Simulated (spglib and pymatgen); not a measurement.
Space group Pnma (No. 62); a = 6.9430 Å, b = 4.6534 Å, c = 8.5405 Å, α = β = γ = 90.00°

| atom | site | symmetry | x | y | z |
|---|---|---|---|---|---|
| Lu | 4c | .m. | 0.1442 | 0.7500 | 0.0786 |
| Lu | 4c | .m. | 0.4891 | 0.2500 | 0.1673 |
| Pt | 4c | .m. | 0.2415 | 0.7500 | 0.4045 |

In the conventional cell, repeated periodically, the Pt atom at (0.2415, 0.7500, 0.4045) of the first cell is replaced by Sc; no atom relaxes.

Question: Give the symmetry of the changed crystal and its independent sites.

Answer: Monoclinic, point group m (order 2, from 8), Pearson symbol mP12. Sites in one of the equivalent settings:

Space group Pm (No. 6); a = 6.943 Å, b = 4.653 Å, c = 8.540 Å, α = β = γ = 90.00°

```
atom  site  symmetry       x       y       z
----  ----  --------  ------  ------  ------
Lu      1a         m  0.8558  0.0000  0.9214
Lu      1b         m  0.1442  0.5000  0.0786
Lu      1b         m  0.6442  0.5000  0.4214
Lu      1a         m  0.3558  0.0000  0.5786
Lu      1a         m  0.9891  0.0000  0.3327
Lu      1b         m  0.0109  0.5000  0.6673
Lu      1b         m  0.5109  0.5000  0.8327
Lu      1a         m  0.4891  0.0000  0.1673
Pt      1a         m  0.2585  0.0000  0.9045
Pt      1b         m  0.7415  0.5000  0.0955
Sc      1b         m  0.2415  0.5000  0.4045
Pt      1a         m  0.7585  0.0000  0.5955
```

The structure is the DFT-relaxed one (GGA, GGA+U or r2SCAN) of Materials Project entry mp-1102319. Worked out with spglib and pymatgen to 0.01 Å.
